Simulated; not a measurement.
# Hf2NCl2 MXene bilayer (AB) in a perpendicular field

Aim: how the Hf2NCl2 MXene bilayer (AB) screens a field along its normal, and what the field does to its bands. A positive field points along +c.

Main program and level: unnamed code; plane-wave DFT, PBEsol-D3(BJ), built-in PAW.

This is a report of a sequence of runs, with most program output left out.

**1. The starting structure**

The cell holds 10 atoms: 4 Cl, 4 Hf and 2 N. Cell: a = 3.217 Å, b = 3.217 Å, c = 61.826 Å, α = 90.0°, β = 90.0°, γ = 120.0°. Regions: layer 1: Hf2NCl2 MXene, 5 atoms (2 Cl, 2 Hf and 1 N); layer 2: Hf2NCl2 MXene, 5 atoms (2 Cl, 2 Hf and 1 N). Vacuum lies along c.

**2. Relaxation**

The starting cell is a guess, so the in-plane lattice and the atoms are relaxed first, with the slab cut off from its images along the normal.

Contents of input.yaml:

```yaml
crystal:
  lattice:
    - [3.2175, 0.0, 0.0]
    - [-1.60875, 2.7864367367, 0.0]
    - [0.0, 0.0, 61.8260622582]
  atoms:
    - { symbol: Cl, position: [0.3333333333, 0.6666666667, 0.3752462821] }
    - { symbol: Hf, position: [0.6666666667, 0.3333333333, 0.4045539191], spin: 1.0 }
    - { symbol: "N", position: [0.0, 0.0, 0.4250879743] }
    - { symbol: Hf, position: [0.3333333333, 0.6666666667, 0.4456220295], spin: 1.0 }
    - { symbol: Cl, position: [0.6666666667, 0.3333333333, 0.4749296665] }
    - { symbol: Cl, position: [0.6666666667, 0.3333333333, 0.5250703335] }
    - { symbol: Hf, position: [0.0, 0.0, 0.5543779705], spin: -1.0 }
    - { symbol: "N", position: [0.3333333333, 0.6666666667, 0.5749120257] }
    - { symbol: Hf, position: [0.6666666667, 0.3333333333, 0.5954460809], spin: -1.0 }
    - { symbol: Cl, position: [0.0, 0.0, 0.6247537179] }
  periodic: [true, true, false]
magnetization:
  spin_polarized: true
kpoints:
  mp_grid: { grid: [12, 12, 1] }
hamiltonian:
  xc: pbesol
  dispersion: d3bj
scf:
  occupations: { method: fermi_dirac, width: 0.05 }
  convergence: { dr2_threshold: 1.0e-09 }
relax:
  f_tol: 0.004
  max_steps: 90
  cell: {}
output:
  write_potential: true
  write_density: true
  volumetric_format: npy
```

Launch:

```console
$ dft run input.yaml --threads 4 --pin off --max-ram 12288MiB --backend cpu --events-out ev --progress --plain --runs-dir out
```

Wall time 13 min (4 threads of Arm Neoverse V2, shared host); peak memory 2.4 GiB.

The steps of the relaxation:

| step | energy less that of the first step (eV) | largest force component (eV/Å) | volume (Å³) |
| --- | --- | --- | --- |
| 1 | 0.0000 | 1.4331 | 554.29 |
| 2 | -0.3128 | 0.8501 | 574.80 |
| 3 | -0.4110 | 0.0754 | 588.66 |
| 4 | -0.4130 | 0.1013 | 592.92 |
| 5 | -0.4175 | 0.0119 | 591.88 |
| 6 | -0.4179 | 0.0024 | 591.86 |
| 7 | -0.4179 | 0.0025 | 591.76 |
| 8* | -0.4341 | 0.0051 | 591.76 |
| 9 | -0.4340 | 0.0052 | 592.53 |
| 10 | -0.4340 | 0.0001 | 592.57 |
| 11* | -0.4342 | 0.0001 | 592.57 |

Relaxation steps marked * repeat the geometry before them on a plane-wave basis chosen anew for their cell, so energy and pressure can jump there.

Forces are held to the 6 operations that the run works with; a distortion that breaks them can't arise in this run.

| cell as run | before | after | change |
| --- | --- | --- | --- |
| a (Å) | 3.217 | 3.327 | +3.4 % |
| b (Å) | 3.217 | 3.327 | +3.4 % |

The atoms that moved most (Å, along periodic axes as changes of fractional coordinates times the final cell, across vacuum about the mean position):

| atom | dx | dy | dz | length |
| --- | --- | --- | --- | --- |
| Cl1 | 0.000 | 0.000 | 0.365 | 0.365 |
| Cl10 | 0.000 | 0.000 | -0.365 | 0.365 |
| Hf2 | 0.000 | 0.000 | 0.305 | 0.305 |
| Hf9 | 0.000 | 0.000 | -0.305 | 0.305 |
| N3 | 0.000 | 0.000 | 0.144 | 0.144 |
| N8 | 0.000 | 0.000 | -0.144 | 0.144 |
| Cl5 | 0.000 | 0.000 | -0.085 | 0.085 |
| Cl6 | 0.000 | 0.000 | 0.085 | 0.085 |

Numbers from this step:

| Quantity | Value |
| --- | --- |
| energy at zero smearing | -67411.8441 eV |

The lattice constant a goes from 3.217 to 3.327 Å.

**3. Single point, field 0, start network**

A sawtooth potential applies the field, turning back in the middle of the vacuum. With the dipole correction the typed value is the field outside the slab. The induced dipole is small, so the SCF threshold is tight.

The cell differs from the one that the last finished run ended in (c 61.826 → 32.696 Å).

Contents of input.yaml:

```yaml
crystal:
  lattice:
    - [3.3267519962, 0.0, 0.0]
    - [-1.6633759981, 2.8810517408, 0.0]
    - [0.0, 0.0, 32.6958799729]
  atoms:
    - { symbol: Cl, position: [0.3333333333, 0.6666666667, 0.2752640396] }
    - { symbol: Hf, position: [0.6666666667, 0.3333333333, 0.3288603874] }
    - { symbol: "N", position: [0.0, 0.0, 0.3627514064] }
    - { symbol: Hf, position: [0.3333333333, 0.6666666667, 0.3966807577] }
    - { symbol: Cl, position: [0.6666666667, 0.3333333333, 0.4499932384] }
    - { symbol: Cl, position: [0.6666666667, 0.3333333333, 0.5500067611] }
    - { symbol: Hf, position: [0.0, 0.0, 0.6033192417] }
    - { symbol: "N", position: [0.3333333333, 0.6666666667, 0.6372485933] }
    - { symbol: Hf, position: [0.6666666667, 0.3333333333, 0.6711396125] }
    - { symbol: Cl, position: [0.0, 0.0, 0.7247359604] }
kpoints:
  mp_grid: { grid: [18, 18, 1] }
  band_path:
    path: [[0, 0, 0], [0.5, 0, 0], [0.33333333, 0.33333333, 0], [0, 0, 0]]
    npoints: 16
hamiltonian:
  xc: pbesol
  dispersion: d3bj
scf:
  occupations: { method: fermi_dirac, width: 0.02585 }
  convergence: { dr2_threshold: 1.0e-10 }
efield:
  axis: 3
  dipole_correction: true
  ramp_position: 0.97
  ramp_width: 0.06
  amplitude: 0
output:
  dos: { projected: true, e_range: [-6, 5] }
  bader: true
  write_potential: true
  write_density: true
  volumetric_format: npy
  elf: true
```

Elapsed: 74 s, on 4 threads; peak memory 1.5 GiB.

This step gave:

```yaml
energy_at_zero_smearing: -67411.8675 eV
work_function_upper_face: 3.391 eV
dipole_along_the_normal: -2.51e-6 e·Å
```

Running mean over a fixed 2.8 Å (it still follows the layers) of the planar mean; the ramp of the sawtooth is left out. Electron's electrostatic potential energy less the Fermi level against z:

z (Å), electron's electrostatic potential energy less the Fermi level (eV) and a bar from the least value:
```
      3.5        3.4 ##############################
      4.0        3.4 ##############################
      4.5        3.4 ##############################
      5.0        3.4 ##############################
      5.5        3.4 ##############################
      6.0        3.4 ##############################
      6.5        3.3 ##############################
      7.0        2.8 #############################
      7.5        1.0 #########################
      8.0       -1.3 #####################
      8.5       -3.1 ##################
      9.0       -5.3 #############
      9.5       -8.1 ########
     10.0       -9.9 ####
     10.5      -10.3 ####
     11.0      -10.9 ###
     11.5      -12.0 
     12.0      -12.2 
     12.5      -11.4 ##
     13.0      -10.5 ###
     13.5      -10.2 ####
     14.0       -9.2 ######
     14.5       -6.6 ###########
     15.0       -4.0 ################
     15.5       -2.3 ###################
     16.0       -0.7 ######################
     16.5       -0.3 #######################
     17.0       -1.7 ####################
     17.5       -3.3 #################
     18.0       -5.5 #############
     18.5       -8.3 ########
     19.0      -10.0 ####
     19.5      -10.4 ####
     20.0      -11.0 ##
     20.5      -12.0 
     21.0      -12.2 
     21.5      -11.3 ##
     22.0      -10.5 ###
     22.5      -10.2 ####
     23.0       -9.0 ######
     23.5       -6.4 ###########
     24.0       -3.8 ################
     24.5       -2.1 ###################
     25.0        0.1 ########################
     25.5        2.2 ############################
     26.0        3.2 ##############################
     26.5        3.4 ##############################
     27.0        3.4 ##############################
     27.5        3.4 ##############################
     28.0        3.4 ##############################
     28.5        3.4 ##############################
     29.0        3.4 ##############################
```

The density of states has structure finer than the step of the table below, so its rows give means over 0.2 eV, whole bins alone (the curve runs from -6 to 1.99 eV). Peaks (eV: height): -5.75: 20.7, -5.53: 29.2, -5.37: 17.7, 1.80: 11.1.

The density of states by energy, zero at the Fermi level; means over each step:

| energy (eV) | density of states (states/eV a cell) |
| --- | --- |
| -5.8 | 14.2 |
| -5.6 | 17.0 |
| -5.4 | 16.0 |
| -5.2 | 8.73 |
| -5.0 | 8.52 |
| -4.8 | 4.49 |
| -4.6 | 1.64 |
| -4.4 | 1.27 |
| -4.2 | 0.380 |
| -4.0 | 0 |
| -3.8 | 0 |
| -3.6 | 0 |
| -3.4 | 0 |
| -3.2 | 0.0735 |
| -3.0 | 1.33 |
| -2.8 | 1.53 |
| -2.6 | 1.71 |
| -2.4 | 1.84 |
| -2.2 | 2.05 |
| -2.0 | 2.45 |
| -1.8 | 2.91 |
| -1.6 | 1.93 |
| -1.4 | 1.38 |
| -1.2 | 1.05 |
| -1.0 | 0.860 |
| -0.8 | 0.551 |
| -0.6 | 2.11 |
| -0.4 | 3.89 |
| -0.2 | 2.72 |
| 0.0 | 2.39 |
| 0.2 | 1.92 |
| 0.4 | 3.35 |
| 0.6 | 3.02 |
| 0.8 | 2.49 |
| 1.0 | 2.65 |
| 1.2 | 3.61 |
| 1.4 | 4.60 |
| 1.6 | 5.69 |
| 1.8 | 10.3 |

Projected DOS per atom over height of the atomic layer and energy from the Fermi level. Layers: Cl Hf N Hf Cl Cl Hf N Hf Cl from below.

Ten even steps from '0' (0.00 states/eV) to '9' (2.63 states/eV), each cell a mean:
```
0626006260
0313003130
0202002020
0201001020
0202002020
0101001010
0202002020
0000000000
0000000000
0101001010
0202002020
0101001010
0101001010
0101001010
0000000000
0000000000
0000000000
0000000000
2000220002
5020660205
8292882928
6272552726
```
Columns: height of the atomic layer (Å) from 9 to 23.7 (not evenly spaced); rows upwards: energy from the Fermi level (eV) from -5.96 to 1.96.

Electronic bands along the path, in eV, zero at the Fermi level:

| point | band 67 | band 68 | band 69 | band 70 | band 71 | band 72 | band 73 | band 74 |
| --- | --- | --- | --- | --- | --- | --- | --- | --- |
| Γ | -4.18 | -4.18 | -0.70 | -0.70 | -0.70 | -0.70 | 0.36 | 0.45 |
| halfway | -4.79 | -4.75 | -2.24 | -2.20 | 0.38 | 0.49 | 0.59 | 0.60 |
| M | -4.91 | -4.87 | -3.15 | -3.11 | 1.40 | 1.42 | 2.17 | 2.18 |
| halfway | -5.49 | -5.45 | -2.13 | -2.07 | 1.03 | 1.04 | 1.16 | 1.21 |
| K | -5.52 | -5.52 | -0.24 | -0.17 | -0.17 | -0.08 | -0.04 | -0.04 |
| halfway | -5.25 | -5.17 | -1.83 | -1.74 | -0.62 | -0.62 | 1.64 | 1.82 |
| Γ | -4.18 | -4.18 | -0.70 | -0.70 | -0.70 | -0.70 | 0.36 | 0.45 |

ELF in the ca plane at fractional y = 0.667, with atoms of Cl and Hf and N within 0.2 Å of it. It is the smooth field of the valence electrons, not physical close to the nuclei.

Values, 5 rows by 16 columns, each cell a mean:
```
0.00 0.00 0.00 0.00 0.00 0.01 0.09 0.18 0.18 0.23 0.47 0.18 0.62 0.74 0.15 0.56
0.00 0.00 0.00 0.00 0.00 0.07 0.44 0.58 0.20 0.21 0.31 0.21 0.46 0.60 0.10 0.42
0.00 0.00 0.00 0.00 0.01 0.29 0.83 0.76 0.45 0.26 0.39 0.74 0.21 0.14 0.02 0.07
0.00 0.00 0.00 0.00 0.01 0.33 0.85 0.62 0.51 0.29 0.47 0.80 0.21 0.05 0.01 0.02
0.00 0.00 0.00 0.00 0.00 0.16 0.68 0.78 0.27 0.21 0.28 0.39 0.31 0.43 0.06 0.26
```
Columns run along c (16.0 Å, from fractional 0.06 to 0.55 of the cell), rows up along a (3.3 Å). Atoms in or near the plane, at fractional coordinates: Cl at (0.28, 0.33), Hf at (0.40, 0.33).

Electrostatic potential energy in the ca plane at fractional y = 0.667, with atoms of Cl and Hf and N within 0.2 Å of it. With pseudopotentials it is smooth inside the atoms' cores, unlike the true potential.

Ten even steps from '0' (-35 eV) to '9' (10 eV), each cell a mean:
```
99999999999999999987657888888888889999998887
99999999999999999987556788888887789999988787
99999999999999998887667888777888899999998888
99999999999999865688888876334788999999999998
99999999999998510168888862001479999999999999
99999999999998200048999851010378999999999999
99999999999998300058999861000378999999999999
99999999999999732478888874112689999999999999
99999999999999988888778887656888999999999888
```
Columns run along c (16.0 Å, from fractional 0.10 to 0.59 of the cell; values clipped at the 3rd and 97th percentile), rows up along a (3.3 Å). Atoms in or near the plane, at fractional coordinates: Cl at (0.28, 0.33), Hf at (0.40, 0.33).

Valence density in the ca plane at fractional y = 0.667, with atoms of Cl and Hf and N within 0.2 Å of it. It is the smooth field of the valence electrons, not physical close to the nuclei.

Ten steps, logarithmic in the rise over the least value, from '0' (0 e/Å³) to '9' (29 e/Å³), each cell a mean:
```
00000000000000000011222221111112210000012221
00000000000000000011232221111112210000012221
00000000000000011111221111111111110000011211
00000000000000223211111112443111100000001110
00000000000001344321111125786310000000000000
00000000000002332431101136998410000000000000
00000000000002333431101126897410000000000000
00000000000001233321111113665211000000000000
00000000000000112211111111222111110000001111
```
Columns run along c (16.0 Å, from fractional 0.10 to 0.59 of the cell), rows up along a (3.3 Å). Atoms in or near the plane, at fractional coordinates: Cl at (0.28, 0.33), Hf at (0.40, 0.33).

The work function of the upper face is 3.39 eV.

**4. Single point, field 0.1 V/Å**

input.yaml, as its differences from that of step 3:

```diff
@@ -30,8 +30,6 @@
   dipole_correction: true
-  ramp_position: 0.97
-  ramp_width: 0.06
-  amplitude: 0
+  ramp_position: 0.9609
+  ramp_width: 0.0783
+  amplitude: 0.1
 output:
-  dos: { projected: true, e_range: [-6, 5] }
-  bader: true
   write_potential: true
@@ -39,2 +37 @@
   volumetric_format: npy
-  elf: true
```

Run time: 63 s. Hardware: 4 threads; peak memory 1.5 GiB; 4.2 min of CPU time.

The dipole is 0.0852 e·Å.

**5. Atoms held, field -0.1 V/Å**

input.yaml, as its differences from that of step 4:

```diff
@@ -32,3 +32,3 @@
   ramp_width: 0.0783
-  amplitude: 0.1
+  amplitude: -0.1
 output:
```

Run time: 62 s. Hardware: 4 threads; peak memory 1.4 GiB.

The dipole is -0.0852 e·Å.

**6. Atoms held, field 0.5 V/Å**

input.yaml, as its differences from that of step 5:

```diff
@@ -30,5 +30,5 @@
   dipole_correction: true
-  ramp_position: 0.9609
-  ramp_width: 0.0783
-  amplitude: -0.1
+  ramp_position: 0.9109
+  ramp_width: 0.1782
+  amplitude: 0.5
 output:
```

Wall time 64 s (4 threads); peak memory 1.4 GiB; 4.2 min of CPU time.

The dipole is 0.426 e·Å.

**7. Single point, field -0.3 V/Å**

input.yaml, as its differences from that of step 6:

```diff
@@ -30,6 +30,8 @@
   dipole_correction: true
-  ramp_position: 0.9109
-  ramp_width: 0.1782
-  amplitude: 0.5
+  ramp_position: 0.9587
+  ramp_width: 0.0827
+  amplitude: -0.3
 output:
+  dos: { projected: true, e_range: [-6, 5] }
+  bader: true
   write_potential: true
@@ -37 +39,2 @@
   volumetric_format: npy
+  elf: true
```

It took 80 s on 4 threads; peak memory 1.5 GiB.

The dipole is -0.256 e·Å.

**8. Response, atoms held**

This step: plane-wave DFT, PBEsol-D3(BJ), built-in PAW; response to a field along the normal, atoms held.

The dipoles give the slope, and the difference of two potentials shows where the field is screened.

Numbers from this step:

```
equivalent conductor thickness p/(ε₀AE) : 16.08 Å
distance between the outer atoms        : 14.70 Å
```

Table of dipole of the cell by applied field:

| applied field (V/Å) | dipole of the cell (e·Å) |
| --- | --- |
| -0.300 | -0.256 |
| -0.100 | -0.0852 |
| 0.000 | -2.5e-6 |
| 0.100 | 0.0852 |
| 0.500 | 0.426 |

Local field over the applied field, running mean. From the potentials at -0.1 and 0.1 V/Å; running mean over 2.5 Å. Table of local field over applied field by z:

| z (Å) | local field over applied field |
| --- | --- |
| 5 | 0.998 |
| 6 | 0.983 |
| 7 | 0.865 |
| 8 | 0.551 |
| 9 | 0.249 |
| 10 | 0.109 |
| 11 | 0.0619 |
| 12 | 0.00408 |
| 13 | -0.00402 |
| 14 | -3.3e-4 |
| 15 | -0.00310 |
| 16 | -0.00602 |
| 17 | -0.00498 |
| 18 | -0.00236 |
| 19 | -6.8e-4 |
| 20 | -0.00375 |
| 21 | 0.0167 |
| 22 | 0.0769 |
| 23 | 0.134 |
| 24 | 0.326 |
| 25 | 0.657 |
| 26 | 0.924 |
| 27 | 0.992 |
| 28 | 0.999 |

Electrons, planar mean, per unit field. The induced electron density by z:

| z (Å) | induced electron density (e/Å³ per V/Å) |
| --- | --- |
| 4.5 | 2.0e-6 |
| 5.0 | 6.6e-6 |
| 5.5 | 2.1e-5 |
| 6.0 | 7.0e-5 |
| 6.5 | 2.2e-4 |
| 7.0 | 6.8e-4 |
| 7.5 | 0.00188 |
| 8.0 | 0.00360 |
| 8.5 | 0.00272 |
| 9.0 | 9.0e-4 |
| 9.5 | -4.8e-4 |
| 10.0 | -4.8e-4 |
| 10.5 | 0.00117 |
| 11.0 | 6.6e-4 |
| 11.5 | 1.3e-4 |
| 12.0 | 1.0e-4 |
| 12.5 | -1.3e-4 |
| 13.0 | -4.7e-5 |
| 13.5 | 1.0e-4 |
| 14.0 | -5.4e-5 |
| 14.5 | -4.4e-5 |
| 15.0 | 6.7e-5 |
| 15.5 | 5.2e-5 |
| 16.0 | 2.5e-5 |
| 16.5 | -1.1e-5 |
| 17.0 | -4.5e-5 |
| 17.5 | -5.8e-5 |
| 18.0 | -1.6e-5 |
| 18.5 | 7.6e-5 |
| 19.0 | -4.1e-5 |
| 19.5 | -4.1e-5 |
| 20.0 | 9.9e-5 |
| 20.5 | 8.9e-5 |
| 21.0 | -1.8e-4 |
| 21.5 | -2.4e-4 |
| 22.0 | -0.00128 |
| 22.5 | -2.9e-4 |
| 23.0 | 9.2e-4 |
| 23.5 | -3.1e-4 |
| 24.0 | -0.00188 |
| 24.5 | -0.00373 |
| 25.0 | -0.00259 |
| 25.5 | -0.00104 |
| 26.0 | -3.5e-4 |
| 26.5 | -1.1e-4 |
| 27.0 | -3.4e-5 |
| 27.5 | -1.0e-5 |
| 28.0 | -3.2e-6 |

By hand: between -0.1 and 0.1 V/Å the dipole changes by 0.1703 e·Å, a slope of 0.8517 e·Å²/V. A perfect conductor of thickness t has p = ε₀AEt, so t = 180.95 × 0.8517 / 9.585 = 16.08 Å (e/ε₀ = 180.95 V·Å, A in Å²).

The induced dipole is that of a conductor 16.08 Å thick.

**9. Field on, atoms free, field 0.1 V/Å**

This step: plane-wave DFT, PBEsol-D3(BJ), built-in PAW.

Now the atoms may follow the field. A weak field makes forces of meV/Å to tens of meV/Å, so the force tolerance is set well below the usual one.

input.yaml, as its differences from that of step 7:

```diff
@@ -17,6 +17,3 @@
 kpoints:
-  mp_grid: { grid: [18, 18, 1] }
-  band_path:
-    path: [[0, 0, 0], [0.5, 0, 0], [0.33333333, 0.33333333, 0], [0, 0, 0]]
-    npoints: 16
+  mp_grid: { grid: [12, 12, 1] }
 hamiltonian:
@@ -30,8 +27,9 @@
   dipole_correction: true
-  ramp_position: 0.9587
-  ramp_width: 0.0827
-  amplitude: -0.3
+  ramp_position: 0.9609
+  ramp_width: 0.0783
+  amplitude: 0.1
+relax:
+  f_tol: 0.001
+  max_steps: 60
 output:
-  dos: { projected: true, e_range: [-6, 5] }
-  bader: true
   write_potential: true
@@ -39,2 +37 @@
   volumetric_format: npy
-  elf: true
```

It took 64 s on 4 threads; peak memory 1 GiB.

No atom moved by 0.005 Å in the relaxation.

Numbers from this step:

- energy at zero smearing: -67411.8469 eV
- dipole along the normal: 0.08609 e·Å

The relaxation took 5 steps and lowered the energy by 5.2e-5 eV; the largest force on the free atoms ends at 9.1e-4 eV/Å.

The dipole is 0.0861 e·Å.

**10. Relaxing in the field, field -0.1 V/Å**

The opposite sign, again from the field-free geometry; the difference of the two cancels what relaxes without a field.

input.yaml, as its differences from that of step 9:

```diff
@@ -29,3 +29,3 @@
   ramp_width: 0.0783
-  amplitude: 0.1
+  amplitude: -0.1
 relax:
```

The job ended after 63 s (4 threads; peak memory 1 GiB).

Hardly anything moved in the relaxation; the energy changed by under 0.2 meV an atom.

Numbers from this step:

* dipole along the normal: -0.08609 e·Å

The relaxation took 5 steps and lowered the energy by 5.2e-5 eV; the largest force on the free atoms ends at 9.1e-4 eV/Å.

The dipole is -0.0861 e·Å.

[end of part 1 of 2]

[Logs are printed without paths, hosts, clocks, repeated set-up lines and the standing remarks that a program may print on its own settings, such as how far it seeks lower states.]

[Hosts, paths, dates, database ids (printed as entryN), source tags and the programs' standing remarks are cut or masked in the printed files.]

[Maps of the electrostatic potential energy from the program leave out the sawtooth potential of an applied field or a dipole correction, so their vacuum need not be flat; planar profiles and work functions include it.]

[The density of states shown here was stored with 400 of the rows of the run's finer table, so its peaks can read low, often by over a quarter, or be missed, and its means over a window can be off by a tenth or more.]
